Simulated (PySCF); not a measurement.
The bridging unit E of a benzo-fused heterole is swapped. Isolated molecules, 0 K electronic values unless said otherwise. Strings in code marks are SMILES.

The HOMO from two functionals at the same geometries (PBE0-D3(BJ)/def2-SVP), both in PySCF: PBE-D3(BJ)/def2-TZVP and PBE0-D3(BJ)/def2-TZVP. 

```csv
species,PBE0-D3(BJ)/def2-TZVP (eV)
E = [SiH2] (`c12c(C=C[SiH2]1)cccc2`),-6.62
E = [BH] (`B1C=Cc2ccccc21`),-6.51
E = [AlH] (`[CH]1=Cc2cccc[c]2[AlH]1`),-6.47
E = S(=O)(=O) (`c12c(cccc1)C=CS2(=O)=O`),-7.36
E = [Si](F)(F) (`F[Si]1(F)C=Cc2ccccc21`),-7.01
E = B(C) (`c12c(cccc1)B(C)C=C2`),-6.38
```

Task: What does PBE-D3(BJ)/def2-TZVP give for each?

Result: 
- E = [SiH2] (`c12c(C=C[SiH2]1)cccc2`): -5.72
- E = [BH] (`B1C=Cc2ccccc21`): -5.63
- E = [AlH] (`[CH]1=Cc2cccc[c]2[AlH]1`): -5.60
- E = S(=O)(=O) (`c12c(cccc1)C=CS2(=O)=O`): -6.34
- E = [Si](F)(F) (`F[Si]1(F)C=Cc2ccccc21`): -6.08
- E = B(C) (`c12c(cccc1)B(C)C=C2`): -5.48
Over these rows, drawn at random from the members with no instability flagged (it was tested for open shells, ions and some series alone), PBE minus PBE0-D3(BJ): mean +0.92 eV, from +0.87 eV to +1.03 eV.
